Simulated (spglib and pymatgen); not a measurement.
Film: GdSiPt, I4₁md (No. 109), a = b = 4.1299 Å, c = 14.3568 Å, α = β = γ = 90.00°.

Substrate: CaF2, Fm-3m (No. 225), a = b = c = 5.5160 Å, α = β = γ = 90.00°; face (001).

### Question
Find a small coincidence cell for low-index faces of GdSiPt on CaF2 (001), and its misfit.

### Answer
Several could match; the one computed here: lattice matching after Zur and McGill, cells up to 250 Å², about 3 % in length and 1 % in angle, strain as put on the film; geometry alone, chemistry at the interface ignored.

| film face | film meshes | substrate meshes | area (Å²) | side 1 (Å) | side 2 (Å) | angle (°) | strain 1 (%) | strain 2 (%) |
|---|---|---|---|---|---|---|---|---|
| (001) | 8 | 9 | 136.9 | 11.70 | 11.70 | 90.0 | +0.2 | +0.2 |
| (100) | none | – | – | – | – | – | – | – |
| (110) | none | – | – | – | – | – | – | – |
| (101) | 7 | 14 | 213.0 | 7.80 | 27.30 | 90.0 | +0.7 | -2.0 |

CaF2: Coordinates from mp-2741 of the Materials Project (computed, not measured).

Structure: Materials Project mp-1071675, relaxed with DFT. By spglib and pymatgen, symprec 0.01 Å.
